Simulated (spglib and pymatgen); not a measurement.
# MgSc: a form to analyse

Input:

```
MgSc
1.0
    3.59645     0.00000     0.00000
    0.00000     3.59645     0.00000
    0.00000     0.00000     3.59645
Mg Sc
1 1
Cartesian
  0.00000   0.00000   0.00000
  1.79822   1.79822   1.79822
```

Question: Determine the space group and list the independent atoms.

Answer: Cubic, point group m-3m, Pearson symbol cP2, CsCl type structure; the primitive cell holds 2 atoms. Sites, in one of the equivalent choices of origin:

Space group Pm-3m (No. 221); a = b = c = 3.596 Å, α = β = γ = 90.00°

```tsv
atom	site	symmetry	x	y	z
Mg	1a	m-3m	0.0000	0.0000	0.0000
Sc	1b	m-3m	0.5000	0.5000	0.5000
```

The structure is the DFT-relaxed one (GGA, GGA+U or r2SCAN) of Materials Project entry mp-1174. By spglib and pymatgen, symprec 0.01 Å.
